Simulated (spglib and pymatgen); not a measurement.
Here is the system:

```
NaSr(PO3)3
1.0
    6.90574     0.00000     0.00000
    0.91344     7.20037     0.00000
    1.29366     0.68614     7.70762
Na Sr P O
2 2 6 18
Direct
  0.46560   0.36870   0.34230
  0.53440   0.63130   0.65770
  0.01120   0.73230   0.64310
  0.98880   0.26770   0.35690
  0.83400   0.78920   0.27160
  0.16600   0.21080   0.72840
  0.79870   0.33560   0.94330
  0.20130   0.66440   0.05670
  0.60290   0.12010   0.72480
  0.39710   0.87990   0.27520
  0.08800   0.05530   0.65750
  0.91200   0.94470   0.34250
  0.36850   0.14730   0.80130
  0.63150   0.85270   0.19870
  0.17880   0.38460   0.60290
  0.82120   0.61540   0.39710
  0.03170   0.25310   0.91220
  0.96830   0.74690   0.08780
  0.74910   0.34260   0.13590
  0.25090   0.65740   0.86410
  0.77180   0.50870   0.82310
  0.22820   0.49130   0.17690
  0.68750   0.17090   0.89270
  0.31250   0.82910   0.10730
  0.64680   0.26400   0.57400
  0.35320   0.73600   0.42600
  0.66260   0.91750   0.70390
  0.33740   0.08250   0.29610
```

Question: Find the space group, the conventional cell and the occupied Wyckoff positions.

Answer: Triclinic, point group -1, Pearson symbol aP28; the primitive cell holds 28 atoms. Sites, in one of the equivalent choices of origin:

Space group P-1 (No. 2); a = 6.906 Å, b = 7.258 Å, c = 7.845 Å, α = 83.83°, β = 80.51°, γ = 82.77°

| atom | site | symmetry | x | y | z |
|---|---|---|---|---|---|
| Na | 2i | 1 | 0.4656 | 0.3687 | 0.3423 |
| Sr | 2i | 1 | 0.0112 | 0.7323 | 0.6431 |
| P | 2i | 1 | 0.1660 | 0.2108 | 0.7284 |
| P | 2i | 1 | 0.2013 | 0.6644 | 0.0567 |
| P | 2i | 1 | 0.6029 | 0.1201 | 0.7248 |
| O | 2i | 1 | 0.0880 | 0.0553 | 0.6575 |
| O | 2i | 1 | 0.3685 | 0.1473 | 0.8013 |
| O | 2i | 1 | 0.1788 | 0.3846 | 0.6029 |
| O | 2i | 1 | 0.0317 | 0.2531 | 0.9122 |
| O | 2i | 1 | 0.7491 | 0.3426 | 0.1359 |
| O | 2i | 1 | 0.2282 | 0.4913 | 0.1769 |
| O | 2i | 1 | 0.3125 | 0.8291 | 0.1073 |
| O | 2i | 1 | 0.6468 | 0.2640 | 0.5740 |
| O | 2i | 1 | 0.3374 | 0.0825 | 0.2961 |

Coordinates from mp-1020657 of the Materials Project (computed, not measured). Worked out with spglib and pymatgen to 0.01 Å.
